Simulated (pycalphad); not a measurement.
Source of the numbers: pycalphad with the COST 507 light-alloy database (1999); pressure 1 atm. These are 1990s assessments: newer ones move some temperatures and phases. Amounts are mole fractions of atoms.

Question: Give the equilibrium state of Al-24.75Sn (at.%) at 147 °C.

Answer: fcc, fraction 0.752, with <0.01 Sn at.%; bct (Sn), fraction 0.248, with 99.69 Sn at.%.

Question: Give the equilibrium state of Al-24.75Sn (at.%) at 407 °C.

Answer: fcc, fraction 0.718, with 0.06 Sn at.%; liquid, fraction 0.282, with 87.6 Sn at.%.
